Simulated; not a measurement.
A self-consistent single point of YN (Pnma, 8 atoms in the cell) with the unnamed code.

Method of the run: PBE (plane waves, PAW; the unnamed code).

```
CELL_PARAMETERS angstrom
      9.55602     0.00000     0.00000
      0.00000     3.32225     0.00000
      0.00000     0.00000     3.92463
ATOMIC_POSITIONS crystal
  Y  0.12210 0.25000 0.12770
  Y  0.37790 0.75000 0.62770
  Y  0.87790 0.75000 0.87230
  Y  0.62210 0.25000 0.37230
  N  0.84950 0.25000 0.50230
  N  0.65050 0.75000 0.00230
  N  0.15050 0.75000 0.49770
  N  0.34950 0.25000 0.99770
```

Reference input (self-consistent single point, DFT, PBE, plane waves, default PAW files): basis.ecutwfc = 30.9 Ry; kpoints.mp_grid.grid = 2 5 5; hamiltonian.xc = pbe; hamiltonian.pseudopotentials = {kind: paw} (the program's default PAW files); scf.occupations.method = methfessel_paxton; scf.occupations.width = 0.0037 Ry. This run's input differs from it in these lines:

Input for the unnamed code:
```diff
@@ -18,3 +18,3 @@
 kpoints:
-  mp_grid: { grid: [2, 5, 5] }
+  mp_grid: { grid: [2, 5, 4] }
 hamiltonian:
```

The program printed (abridged):

```
SCF iter   1: F=—  HF=-16937.562490 eV  |F-HF|=—  |Δ(HF+E_count)|=         —  Δρ=5.29e-3  dr2=3.24e-2  ethr=1.77e-3  ⟨swp⟩=5.7  Hψ=2911  notcnv=0
all-band conjugate gradients solve this SCF's bands
preconditioner: auto → Resta (q_TF=auto, 2.442 Å⁻¹)
SCF iter   2: F=—  HF=-16937.554976 eV  |F-HF|=—  |Δ(HF+E_count)|=   7.51e-3  S|Δr|=    0.00e0  Δρ=2.26e-3  dr2=4.63e-3  ethr=5.06e-5  ⟨swp⟩=2.3  Hψ=1120  notcnv=0
SCF iter   3: F=—  HF=-16937.554507 eV  |F-HF|=—  |Δ(HF+E_count)|=   4.68e-4  S|Δr|=    0.00e0  Δρ=4.95e-4  dr2=2.62e-4  ethr=7.23e-6  ⟨swp⟩=2.1  Hψ=932  notcnv=0
SCF iter   4: F=—  HF=-16937.554559 eV  |F-HF|=—  |Δ(HF+E_count)|=   5.19e-5  S|Δr|=    0.00e0  Δρ=1.21e-4  dr2=1.54e-5  ethr=4.09e-7  ⟨swp⟩=2.3  Hψ=1007  notcnv=0
SCF iter   5: F=—  HF=-16937.554755 eV  |F-HF|=—  |Δ(HF+E_count)|=   1.96e-4  S|Δr|=    0.00e0  Δρ=1.90e-5  dr2=3.71e-7  ethr=2.40e-8  ⟨swp⟩=2.9  Hψ=1292  notcnv=0
SCF iter   6: F=-16937.554755 eV  HF=-16937.554755 eV  |F-HF|=7.87e-9  |Δ(HF+E_count)|=   2.74e-7  S|Δr|=    0.00e0  Δρ=3.48e-6  dr2=1.16e-8  ethr=1.56e-10  ⟨swp⟩=8.7  Hψ=2803  notcnv=0
SCF 1 converged in 6 iterations: F = -16937.554755 eV  dr2 = 1.16e-8
Stability not checked (fill_not_monotonic)
Free energy (F): -16937.554755 eV
Internal energy: -16937.554755 eV  (E = F + TS)
E sigma→0 (E₀):  -16937.554755 eV
Fermi energy:    11.617327 eV
--- Forces (eV/Å), atoms counted from 1 ---
  atom   1  Y      2.18777971    -0.00000000     0.90080356
  atom   2  Y     -2.18777971    -0.00000000     0.90080356
  atom   3  Y     -2.18777971     0.00000000    -0.90080356
  atom   4  Y      2.18777971     0.00000000    -0.90080356
  atom   5  N      0.89513792     0.00000000    -0.64408372
   [... lines left out ...]
  atom   8  N      0.89513792    -0.00000000     0.64408372
--- Stress (GPa, compression-positive) ---
        8.990373      -0.000000       0.000000
       -0.000000      21.587702       0.000000
        0.000000       0.000000     -24.458987
  P = ⅓ Tr σ = 2.0397 GPa (20.397 kbar)
  The stress holds the Pulay correction. Without it, at fixed plane waves, as pw.x and ABINIT print it: P = 1.7657 GPa
```

The run converged in 6 iterations. Against the reference run the free energy is nearly the same (within 1 meV/atom), the pressure hardly changes (2.05 to 2.04 GPa), the largest force hardly changes (2.372 to 2.366 eV/Å) and the gap on the mesh goes from 1.108 to 1.031 eV.

The starting cell was generated: these elements placed on a structure prototype, without a prior relaxation; it need not be a known phase or ordering of this composition. Forces in this geometry exceed 1 eV/Å. The unnamed code's pressure includes its estimate of the finite-basis (Pulay) stress.
